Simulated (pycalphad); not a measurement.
An equivalent pycalphad script:

```python
from pycalphad import Database, equilibrium, calculate, variables as v
import numpy as np
db = Database('COST507.tdb')
comps = ['AL', 'FE', 'VA']
phases = ['AL13FE4', 'AL2FE', 'AL5FE2', 'AL5FE4', 'BCC_B2', 'FCC_A1', 'LIQUID']
eq = equilibrium(db, comps, phases, {v.X('FE'): 0.0424, v.T: np.arange(1850, 499, -75), v.P: 101325, v.N: 1}, output=['HM', 'SM'])
```

CALPHAD calculation (pycalphad, COST 507 light-alloy database (1999)), 1 atm. These are 1990s assessments: newer ones move some temperatures and phases. Phase fractions are per mole of atoms. Kinetics are ignored, which matters at the lower temperatures.

Results at three of the temperatures:

```
T = 1625.00 K, P = 101325 Pa, N = 1 mol of atoms
G = -98293 J/mol, H = 47428 J/mol, S = 89.67 J/(mol K)  (SER reference)
chemical potentials (J/mol): Al -94570, Fe -182384
phase             fraction      x(Al)      x(Fe)
LIQUID              1.0000     0.9576     0.0424
```

```
T = 1175.00 K, P = 101325 Pa, N = 1 mol of atoms
G = -60151 J/mol, H = 33027 J/mol, S = 79.30 J/(mol K)  (SER reference)
chemical potentials (J/mol): Al -56560, Fe -141265
phase             fraction      x(Al)      x(Fe)
LIQUID              1.0000     0.9576     0.0424
```

```
T = 725.00 K, P = 101325 Pa, N = 1 mol of atoms
G = -30611 J/mol, H = 6425 J/mol, S = 51.08 J/(mol K)  (SER reference)
chemical potentials (J/mol): Al -26159, Fe -131149
phase             fraction      x(Al)      x(Fe)
FCC_A1              0.8204     1.0000   1.52e-05
AL13FE4             0.1796     0.7639     0.2361
```

Changes of the phase set, refined by bisection:

| T (K) | phases above | phases below |
|---|---|---|
| 1133.2 | LIQUID | AL13FE4 + LIQUID |
| 927.1 | AL13FE4 + LIQUID | AL13FE4 + FCC_A1 |

Database names, with the compositions (at.%) that they take in these runs: AL13FE4: Al 76 Fe 24. FCC_A1 is fcc.
